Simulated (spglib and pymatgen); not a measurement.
Space group Pbca (No. 61); a = 7.072 Å, b = 14.368 Å, c = 7.306 Å, α = 90.00°, β = 90.00°, γ = 90.00°

```csv
atom,site,symmetry,x,y,z
Nd,8c,1,0.2586,0.4166,0.4707
S,8c,1,0.4988,0.0233,0.2588
I,8c,1,0.1742,0.2981,0.0988
```

List the strongest reflections for Co Kα radiation (λ = 1.79026 Å).

Simulated powder pattern, Co Kα, λ = 1.79026 Å (kinematic, ideal powder, no thermal factors, no anomalous dispersion; the 30 strongest lines at most, above 1 %, up to 2θ = 90°):

```csv
2θ (°),d (Å),I/Imax (%),hkl
20.13,5.122,14,(021)
24.92,4.149,28,(121)
28.37,3.653,20,(002)
29.33,3.536,31,(200)
29.76,3.485,5.6,(131)
30.22,3.434,15,(210)
32.25,3.223,6.3,(041)
32.85,3.166,8.4,(112)
35.23,2.958,30,(122)
35.54,2.933,100,(141)
35.83,2.910,7.3,(221)
36.68,2.845,6.6,(230)
40.91,2.561,5.2,(042)
41.26,2.541,28,(202)
43.64,2.408,5.3,(142)
43.89,2.395,8.1,(222)
45.67,2.306,12,(023)
48.19,2.193,16,(123)
48.82,2.166,7.5,(161)
49.41,2.142,12,(321)
53.10,2.003,7.9,(062)
53.67,1.983,7.8,(260)
54.28,1.962,9.5,(312)
55.21,1.932,6.2,(223)
56.12,1.903,12,(341)
60.75,1.770,6.8,(024)
61.82,1.743,5.7,(262)
62.84,1.717,5.0,(124)
82.07,1.363,5.8,(521)
84.96,1.325,4.9,(462)
```

The structure is the DFT-relaxed one (GGA, GGA+U or r2SCAN) of Materials Project entry mp-1209894. (spglib and pymatgen; tolerance 0.01 Å.)
